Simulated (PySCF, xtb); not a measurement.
BCl2H3O2Si, SMILES Cl[SiH](Cl)B(O)O.

Coordinates come from a B3LYP-D3(BJ)/def2-SVP optimisation. This is a generated structure with no PubChem entry under its InChIKey; it may be hypothetical. Other conformers were not sampled.

Method: C-PCM-PBE0/def2-SVP (PySCF 2.14.0).

The values are the electrostatic part of the solvation free energy, E(continuum) − E(gas) at the gas-phase geometry, in a cavity of scaled van der Waals radii (PySCF's table); cavitation and dispersion terms are not included. In vacuum the orbital gap is 7.45 eV. The dipole moment in vacuum is 2.12 D.

```json
[
 {"solvent": "water", "ε": "78.36", "ΔG(elec) (kcal/mol)": "-5.9", "dipole (D)": "2.66", "gap (eV)": "7.52"},
 {"solvent": "ethylethanoate", "ε": "5.99", "ΔG(elec) (kcal/mol)": "-4.9", "dipole (D)": "2.56", "gap (eV)": "7.51"},
 {"solvent": "tetrahydrofuran", "ε": "7.43", "ΔG(elec) (kcal/mol)": "-5.2", "dipole (D)": "2.58", "gap (eV)": "7.51"}
]
```

For comparison, GFN2-xTB/ALPB(water) (xtb, at the GFN2-xTB geometry, all terms of that model) gives -10.0 kcal/mol.
